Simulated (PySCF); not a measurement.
Mo(NH)(F)2(Cl)2 (Cl2F2HMoN), SMILES [NH]=[Mo]([F])([F])([Cl])[Cl], multiplicity 1. Coordinates come from a PBE0-D3(BJ)/def2-SVP optimisation. The spin state was assumed, not searched. The structure was generated by enumeration; whether it is a known compound was not checked. The def2 effective core potentials stand for the cores of Mo; spin–orbit coupling is left out.

Computed equilibrium geometry at PBE0-D3(BJ)/def2-SVP (PySCF confirms it by a frequency run) as Cartesian coordinates in Å, and its point group:
point group C2v.
```xyz
7

Mo     0.0000     0.0000     0.1239
N      0.0000     0.0000     1.7932
H      0.0000     0.0000     2.8122
F      1.7984     0.0000    -0.2989
F     -1.7984     0.0000    -0.2989
Cl     0.0000     2.2254    -0.4468
Cl     0.0000    -2.2254    -0.4468
```
Charge 0, spin multiplicity 1.
